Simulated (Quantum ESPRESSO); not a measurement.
Space group P-3m1 (No. 164); a = b = 3.8564 Å, c = 6.4554 Å, α = β = 90.00°, γ = 120.00°

```tsv
atom	site	symmetry	x	y	z
Sc	1a	-3m.	0.0000	0.0000	0.0000
Se	2d	3m.	0.3333	0.6667	0.2373
Ag	1b	-3m.	0.0000	0.0000	0.5000
```

Cell and atoms were relaxed with PBEsol from Materials Project entry mp-12908, within its symmetry.

Question: What does PBE (Quantum ESPRESSO, PseudoDojo norm-conserving, 86 Ry, without SOC) give for the electronic structure near the Fermi level?

Answer: The PBE gap is indirect, 0.48 eV, from A to L; the smallest direct gap is 1.02 eV. Spin-orbit splittings are left out.

The structure is a Materials Project entry; no match was found in the copy of COD used, and its stability was not checked.
